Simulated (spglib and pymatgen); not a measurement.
Space group I4/mcm (No. 140); a = 7.7425 Å, b = 7.7425 Å, c = 13.6876 Å, α = 90.00°, β = 90.00°, γ = 90.00°

```
atom  site  symmetry       x       y       z
----  ----  --------  ------  ------  ------
Ho      4c     4/m..  0.0000  0.0000  0.0000
Ho     16l       ..m  0.3446  0.1554  0.1354
Bi      4a       422  0.0000  0.0000  0.2500
Pt      8h      m.2m  0.1397  0.3603  0.0000
```

### Question
How many optical modes are there at Γ, of which symmetry, and which show in IR and Raman spectra?

### Answer
Point group 4/mmm, 16 atoms in the primitive cell, 48 modes. Γ = 3A1g + 3A2g + 2B1g + 3B2g + 5Eg + 2A1u + 5A2u + 3B1u + B2u + 8Eu. Acoustic: A2u + Eu. IR active: 4A2u + 7Eu. Raman active: 3A1g + 2B1g + 3B2g + 5Eg. Silent: 3A2g + 2A1u + 3B1u + B2u. (Labels as in phonopy's character tables, standard setting.)

Structure: Materials Project mp-1212213, relaxed with DFT. By spglib and pymatgen, symprec 0.01 Å.
